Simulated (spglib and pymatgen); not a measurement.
An unreduced description of a crystal follows.

```cif
data_Dy3Pd3Zn3
_chemical_formula_sum 'Dy3 Pd3 Zn3'
_space_group_name_H-M_alt 'P 1'
_space_group_IT_number 1
_cell_length_a 7.21810
_cell_length_b 7.21810
_cell_length_c 8.18316
_cell_angle_alpha 116.170
_cell_angle_beta 28.107
_cell_angle_gamma 120.000
loop_
_space_group_symop_operation_xyz
  'x, y, z'
loop_
_atom_site_label
_atom_site_type_symbol
_atom_site_fract_x
_atom_site_fract_y
_atom_site_fract_z
_atom_site_occupancy
Dy1 Dy 0.31648 0.09270 0.15072 1
Dy2 Dy 0.72130 0.68788 0.15072 1
Dy3 Dy 0.12612 0.49752 0.15072 1
Pd1 Pd 0.88797 0.42604 0.65072 1
Pd2 Pd 0.72130 0.09270 0.15072 1
Pd3 Pd 0.55463 0.75937 0.65072 1
Zn1 Zn 0.22130 0.34240 0.65072 1
Zn2 Zn 0.97160 0.84300 0.65072 1
Zn3 Zn 0.47100 0.09270 0.65072 1
```

Problem. Determine the space group and list the independent atoms.

Solution. Hexagonal, point group -6m2, Pearson symbol hP9; the primitive cell holds 9 atoms. Sites, in one of the equivalent choices of origin:

Space group P-62m (No. 189); a = b = 7.2181 Å, c = 3.8553 Å, α = β = 90.00°, γ = 120.00°

```tsv
atom	site	symmetry	x	y	z
Dy	3g	m2m	0.4048	0.4048	0.5000
Zn	3f	m2m	0.0000	0.2497	0.0000
Pd	2c	-6..	0.3333	0.6667	0.0000
Pd	1b	-62m	0.0000	0.0000	0.5000
```

Structure: Materials Project mp-1078837, relaxed with DFT. (spglib and pymatgen; tolerance 0.01 Å.)
